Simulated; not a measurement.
F2Ge, SMILES `[F][Ge][F]` (lower singlet) (charge 0, multiplicity 1). This singlet lies 3.49 eV below the relaxed triplet at the level frozen-core CCSD(T)/cc-pVTZ // B3LYP-D3(BJ)/def2-TZVP.

Cartesian coordinates (Å):
```xyz
3

F      1.3218    -0.3840     0.0000
Ge    -0.0017     0.7736     0.0000
F     -1.3202    -0.3896     0.0000
```
Charge 0, multiplicity 1.

Q: Give the natural occupations of the active orbitals, the CASSCF energy and the corrected energy for the program with frozen-core fic-MRCISD+Q@CASSCF(14e,10o)/cc-pVTZ // B3LYP-D3(BJ)/def2-TZVP.

A: 
The natural occupations is 2.00, 2.00, 2.00, 1.99, 1.99, 1.98, 1.98, 0.03, 0.02, 0.02 and the CASSCF energy is -2274.5178 Ha. The corrected energy is -2275.1193 Ha. The weight of the reference is 0.909.
